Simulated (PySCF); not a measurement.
Gas-phase reaction: GeCl4 ⇌ GeCl2 + 2 Cl

Computed with PySCF and rigid-rotor harmonic-oscillator thermochemistry at 1 bar. † marks an energy on the PBE0/def2-TZVP geometry and frequencies; other levels use their own. MP2 and CCSD(T) freeze the core. 6-31G* has spherical d functions here. Open shells (unrestricted): Cl (multiplicity 2); the rest are closed-shell singlets. Spin-orbit splitting is ignored; it lowers the true energy and changes the entropy of Cl. B3LYP is the form with VWN-RPA correlation. Ge: all electrons, no relativistic terms. MP2 isn't extrapolated to the basis-set limit. CCSD(T) isn't extrapolated to the basis-set limit.

```json
[
 {"level": "B3LYP/6-31G*", "ΔH°(298 K), kJ": "504"},
 {"level": "CCSD(T)/def2-SVP†", "ΔH°(298 K), kJ": "…"},
 {"level": "HF/def2-TZVP†", "ΔH°(298 K), kJ": "…"},
 {"level": "MP2/def2-TZVPP†", "ΔH°(298 K), kJ": "630"},
 {"level": "PBE/def2-TZVP†", "ΔH°(298 K), kJ": "…"},
 {"level": "PBE0/def2-QZVP†", "ΔH°(298 K), kJ": "580"},
 {"level": "PBE0/def2-TZVP", "ΔH°(298 K), kJ": "583"},
 {"level": "r2SCAN/def2-TZVP†", "ΔH°(298 K), kJ": "…"}
]
```

Task: Complete the blanks.

Result: 
- CCSD(T)/def2-SVP†, ΔH°(298 K), kJ: 544
- HF/def2-TZVP†, ΔH°(298 K), kJ: 434
- PBE/def2-TZVP†, ΔH°(298 K), kJ: 574
- r2SCAN/def2-TZVP†, ΔH°(298 K), kJ: 598
